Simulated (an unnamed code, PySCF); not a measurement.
Gas-phase reaction in SMILES: c1cn[nH]c1 + 3 C (CH4) + 2 N (NH3) → C=C (C2H4) [ethene] + C=N (CH3N) + CC (C2H6) [ethane] + CN (CH5N) [methanamine] + NN (N2H4)
Structures are relaxed separately at B3LYP-D3(BJ)/def2-TZVP in the unnamed code, one conformer each, not searched for the lowest. Frequencies are from the unnamed code or PySCF.

Quantity: bond separation energy (enthalpy at 298 K, with B3LYP-D3(BJ) rigid-rotor harmonic-oscillator terms), in kJ/mol. Cores are frozen in the correlated levels unless marked. No spin-orbit coupling. No relativistic terms. CBS marks a two-point X^-3 extrapolation of the correlation energy; Hartree-Fock from the larger set. The bracket is a focal-point correction in the basis named.

| level | program | bond separation energy (kJ/mol) | minus last row |
|---|---|---|---|
| PBE-D3(BJ)/def2-TZVPD | unnamed code + dftd3 | 286.0 | 18.5 |
| BHLYP-D3(BJ)/def2-TZVPD | unnamed code + dftd3 | 254.7 | -12.8 |
| CAM-B3LYP-D4/def2-TZVPD | unnamed code + dftd4 | 267.4 | -0.1 |
| wB97X-V/def2-TZVPD | unnamed code | 265.9 | -1.6 |
| RI-MP2/cc-pVQZ | unnamed code | 309.8 | 42.3 |
| RI-MP2/CBS(cc-pVTZ,cc-pVQZ) | unnamed code | 311.1 | 43.6 |
| RI-MP2/CBS(cc-pVTZ,cc-pVQZ)+[CCSD(T)-MP2]/cc-pVTZ | unnamed code | 267.5 | 0.0 |
